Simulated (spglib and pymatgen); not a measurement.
Total pair distribution g(r) of the ideal crystal, all pairs weighted alike, broadened by a Gaussian of σ = 0.08 Å:

```
r (Å) | g(r)
      2.4 |  0.00
      2.5 |  0.01
      2.6 | # 0.17
      2.7 | ###### 1.09
      2.8 | #################### 3.46
      2.9 | ############################## 5.14
      3.0 | ####################### 4.01
      3.1 | ############### 2.56
      3.2 | ###### 1.06
      3.3 | # 0.19
      3.4 | ### 0.46
      3.5 | ######## 1.36
      3.6 | ####### 1.28
      3.7 | ##### 0.83
      3.8 | ## 0.38
      3.9 |  0.05
      4.0 |  0.02
      4.1 |  0.08
      4.2 | # 0.22
      4.3 | ### 0.57
      4.4 | ### 0.48
      4.5 | ## 0.40
      4.6 | ### 0.57
      4.7 | #### 0.75
      4.8 | ###### 1.01
      4.9 | ########## 1.68
      5.0 | ########### 1.90
      5.1 | ########### 1.88
      5.2 | ######## 1.38
      5.3 | ######## 1.45
      5.4 | ########## 1.80
      5.5 | ########## 1.69
      5.6 | ########## 1.64
      5.7 | ######### 1.52
      5.8 | ##### 0.93
      5.9 | ### 0.46
      6.0 | ## 0.40
```

Q: Which structure gives this pair distribution?
A. Cu6Sn5, C2/c (No. 15), a = 10.9580 Å, b = 7.2986 Å, c = 9.8370 Å, α = γ = 90.00°, β = 98.76°
B. TiBr4, P2₁/c (No. 14), a = 10.4442 Å, b = 7.0065 Å, c = 10.4711 Å, α = γ = 90.00°, β = 101.77°
C. Ti2O3, Pnma (No. 62), a = 7.8289 Å, b = 2.8380 Å, c = 8.1451 Å, α = β = γ = 90.00°
D. Ti6Sn5, Immm (No. 71), a = 5.7028 Å, b = 9.0889 Å, c = 16.6049 Å, α = β = γ = 90.00°

A: D, Ti6Sn5, Immm (No. 71), a = 5.7028 Å, b = 9.0889 Å, c = 16.6049 Å, α = β = γ = 90.00°

Other candidates: Ti2O3, DFT-relaxed, Materials Project mp-1188323; TiBr4, DFT-relaxed, Materials Project mp-27634; Cu6Sn5, DFT-relaxed, Materials Project mp-1233.

Structure: Materials Project mp-568232, relaxed with DFT. Analysis: spglib and pymatgen, 0.01 Å.
